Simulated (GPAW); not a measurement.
# 1 ML Fe on Cu(001), 3 substrate layers: which magnetic order is lowest, part 2 of 2

A self-consistent run ends on one state, which hangs on the start. Several orders of 1 ML Fe on Cu(001), 3 substrate layers are started in GPAW and their energies compared.

GPAW 26.7.0; LDA; plane waves with GPAW's PAW setups, scalar-relativistic.

So far, largest spin moment in the augmentation sphere (μB): step 2 (run 1 (ferro +)) 2.65; step 3 (start 2: antiferro q=(0,1/2,0) +-) 2.54.

## (4) Order 3, typed as antiferro q=(1/2,1/2,0) +-

Reversing part of the moments tests the sign of the couplings between them.

This order needs a doubled cell of 8 atoms. Its mesh is chosen so that both cells sample the same points.

Contents of order3.py:

```python
import json
import numpy as np
from ase import Atoms
from ase.parallel import paropen, parprint
from gpaw import GPAW

atoms = Atoms(['Cu', 'Cu', 'Cu', 'Cu', 'Cu', 'Cu', 'Fe', 'Fe'],
    cell=[[5.112382, 0.0, 0.0],
         [2.556191, 2.556191, 0.0],
         [0.0, 0.0, 19.396817]],
    scaled_positions=[[0.0, 0.0, 0.360884],
         [0.5, 0.0, 0.360884],
         [0.0, 0.5, 0.454069],
         [0.5, 0.5, 0.454069],
         [0.0, 0.0, 0.547255],
         [0.5, 0.0, 0.547255],
         [0.0, 0.5, 0.639116],
         [0.5, 0.5, 0.639116]],
    pbc=True,
    magmoms=[0.0, 0.0, 0.0, 0.0, 0.0, 0.0, 2.8, -2.8])
atoms.calc = GPAW(mode={'name': 'pw', 'ecut': 550},
    xc='LDA',
    kpts={'size': (5, 10, 1), 'gamma': True},
    occupations={'name': 'fermi-dirac', 'width': 0.05},
    convergence={'density': 1e-05, 'energy': 1e-05},
    maxiter=200,
    symmetry={'tolerance': 1e-4},
    txt='order3.txt')
e = atoms.get_potential_energy(force_consistent=True)
res = {'free_energy': e, 'energy_sigma0': atoms.get_potential_energy(), 'fermi_energy': atoms.calc.get_fermi_level()}
res['moments'] = atoms.get_magnetic_moments().tolist()
res['total'] = atoms.get_magnetic_moment()
parprint('site moments (muB):', np.round(res['moments'], 3))
parprint(f"total moment: {res['total']:.3f} muB")
parprint(f'free energy: {e:.6f} eV')
atoms.calc.write('order3.gpw')
with paropen('results.json', 'w') as f:
    json.dump(res, f)
```

Command:

```sh
$ OMP_NUM_THREADS=1 mpirun -n 4 gpaw python order3.py > order3.log
```

What it wrote:

```text
site moments (muB): [ 0.     0.     0.015 -0.015 -0.    -0.     2.454 -2.454]
total moment: -0.000 muB
free energy: -42.569471 eV

--- order3.txt ---
Input parameters:
  mode=PW(ecut=550),
  convergence={'density': 1e-05, 'energy': 1e-05},
  kpts=MonkhorstPack(size=(5, 10, 1), gamma=True),
  maxiter=200,
  occupations=Occupations(name='fermi-dirac', width=0.05),
  symmetry=Symmetry(tolerance=0.0001),
[...]
|         34 |        -1.521 |     1.000 |        -1.521 |     1.000 |
[...]
|         44 |         1.231 |     0.000 |         1.231 |     0.000 |
|         45 |         2.676 |     0.000 |         2.676 |     0.000 |
|         46 |         2.676 |     0.000 |         2.676 |     0.000 |
|        ... |               |           |               |           |
|         53 |         7.531 |     0.000 |         7.531 |     0.000 |

No gap
No difference between direct/indirect transitions

[key lines of the parts left out:]
Free energy:     -42.569471
Converged in 28 steps
dipole moment: (-68.497582, -22.379899, -0.012950)  # |e|*Ang
Fermi level: 0.063
```

It took 2.5 min on 4 MPI ranks of Intel Xeon 6975P-C (Granite Rapids), shared host; peak memory 1.6 GiB; 10 min of CPU time.

Spin moment in the augmentation sphere by atom:

```tsv
atom	spin moment in the augmentation sphere (μB)
Cu1	0.00
Cu2	0.00
Cu3	0.01
Cu4	-0.01
Cu5	0.00
Cu6	0.00
Fe7	2.45
Fe8	-2.45
```

Read from the output:

| Quantity | Value |
| --- | --- |
| magnetization | 0 μB |
| final state | antiferromagnetic |

It lies 289 meV a seeded atom over the first start, and its largest moment is 2.45 μB against 2.65 μB.

## (5) Order 4, typed as no spin polarisation

This run holds no moments, which gives a state to set the others against.

Contents of nospin.py:

```python
import json
import numpy as np
from ase import Atoms
from ase.parallel import paropen, parprint
from gpaw import GPAW

atoms = Atoms(['Cu', 'Cu', 'Cu', 'Fe'],
    cell=[[2.556191, 0.0, 0.0],
         [0.0, 2.556191, 0.0],
         [0.0, 0.0, 19.396817]],
    scaled_positions=[[0.0, 0.0, 0.360884],
         [0.5, 0.5, 0.454069],
         [0.0, 0.0, 0.547255],
         [0.5, 0.5, 0.639116]],
    pbc=True)
atoms.calc = GPAW(mode={'name': 'pw', 'ecut': 550},
    xc='LDA',
    kpts={'size': (10, 10, 1), 'gamma': True},
    occupations={'name': 'fermi-dirac', 'width': 0.05},
    convergence={'density': 1e-05, 'energy': 1e-05},
    maxiter=200,
    symmetry={'tolerance': 1e-4},
    txt='nospin.txt')
e = atoms.get_potential_energy(force_consistent=True)
res = {'free_energy': e, 'energy_sigma0': atoms.get_potential_energy(), 'fermi_energy': atoms.calc.get_fermi_level()}
parprint(f'free energy: {e:.6f} eV')
atoms.calc.write('nospin.gpw')
with paropen('results.json', 'w') as f:
    json.dump(res, f)
```

Command:

```sh
$ OMP_NUM_THREADS=1 mpirun -n 4 gpaw python nospin.py > nospin.log
```

What it wrote:

```text
free energy: -20.937253 eV

--- nospin.txt ---
Input parameters:
  mode=PW(ecut=550),
  convergence={'density': 1e-05, 'energy': 1e-05},
  kpts=MonkhorstPack(size=(10, 10, 1), gamma=True),
  maxiter=200,
  occupations=Occupations(name='fermi-dirac', width=0.05),
  symmetry=Symmetry(tolerance=0.0001),
  xc=XC(name='LDA')

Diagonalizing LCAO Hamiltonian
Converting LCAO to pw mode
   .-----.
  /|     |
 * |     |
[...]
|          0 |        -8.811 |     2.000 |
|        ... |               |           |
|         13 |        -2.304 |     2.000 |
|         14 |        -2.228 |     2.000 |
|         15 |        -2.021 |     2.000 |
|         16 |        -1.711 |     2.000 |
[...]
|         25 |         4.717 |     0.000 |
|         26 |         4.938 |     0.000 |
|         27 |         6.434 |     0.000 |
|         28 |         7.543 |     0.000 |

No gap
No difference between direct/indirect transitions

[key lines of the parts left out:]
Free energy:     -20.937253
Converged in 20 steps
dipole moment: (-11.184783, -11.184783, -0.027703)  # |e|*Ang
Fermi level: -0.165
```

It took 12 s on 4 MPI ranks; peak memory 0.83 GiB; 49 s of CPU time.

Read from the output:

| Property | Result |
| --- | --- |
| final state | non-magnetic (no spin polarisation) |

It lies 636 meV a seeded atom over the first start.

## (6) The states side by side

These are free energies at a smearing of 0.05 eV, so its entropy term is in the differences. They are divided by the number of seeded atoms, so that cells of unlike size compare. Wavevectors q in the names are fractions of the reciprocal vectors of the first run's cell.

Orders:

```tsv
start	final state	typed order kept	energy over the lowest (meV a seeded atom)	largest site moment (μB)	net moment (μB a primitive cell)	mesh matched	CPU time (s)
ferro +	ferromagnetic	yes	0	2.649	2.758	yes	109
antiferro q=(0,1/2,0) +-	antiferromagnetic	yes	171.9	2.537	0	yes	396.9
antiferro q=(1/2,1/2,0) +-	antiferromagnetic	yes	288.6	2.454	0	yes	604.9
no spin polarisation	non-magnetic	-	636.1	0	0	yes	48.73
```

## (7) Summary of results

| Property | Result |
| --- | --- |
| lowest state found | ferromagnetic (typed ferro +) |
| largest site moment | 2.65 μB |
| next state | antiferromagnetic, 172 meV a seeded atom higher |
| energy gained by spin polarisation | 636 meV a seeded atom |

**Reading.** The lowest state found is ferromagnetic, reached from the start ferro +, with moments up to 2.65 μB. The next state costs 172 meV a seeded atom. Only 4 starts are shown; other collinear patterns, canted and longer-period orders are not.

[Logs and program files are shortened in this print: banners, set-up blocks, solver, clock and traceback lines can be left out without a mark of their own.]

[Logs are printed without paths, hosts, clocks, repeated set-up lines and the standing remarks that a program may print on its own settings, such as how far it seeks lower states.]

[Hosts, paths, dates, database ids (printed as entryN), source tags and the programs' standing remarks are cut or masked in the printed files.]

[Where a cell is said to come from a database of computed structures, the database is the Materials Project.]
